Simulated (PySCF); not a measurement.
Gas-phase reaction: 2 SeF₆ + H₂Se → 3 SeF₄ + 2 H

Method: PySCF energies plus ideal-gas RRHO corrections (1 bar). † marks an energy on the PBE0/def2-TZVP geometry and frequencies; other levels use their own. MP2 and CCSD(T) freeze the core. Open shells (unrestricted): H (multiplicity 2); the rest are closed-shell singlets. Se: all electrons, no relativistic terms. MP2 isn't extrapolated to the basis-set limit. CCSD(T) isn't extrapolated to the basis-set limit.

```json
[
 {"level": "CCSD(T)/def2-SVP†", "ΔH°(298 K), kJ": "460"},
 {"level": "M06-2X/def2-TZVP†", "ΔH°(298 K), kJ": "427"},
 {"level": "MP2/def2-SVP†", "ΔH°(298 K), kJ": "454"},
 {"level": "PBE/def2-SVP", "ΔH°(298 K), kJ": "…"},
 {"level": "PBE/def2-TZVP†", "ΔH°(298 K), kJ": "…"},
 {"level": "PBE0/def2-QZVP†", "ΔH°(298 K), kJ": "338"},
 {"level": "LDA/def2-TZVP†", "ΔH°(298 K), kJ": "…"}
]
```

Task: Fill in the missing entries.

Result: 
- PBE/def2-SVP, ΔH°(298 K), kJ: 328
- PBE/def2-TZVP†, ΔH°(298 K), kJ: 256
- LDA/def2-TZVP†, ΔH°(298 K), kJ: 373
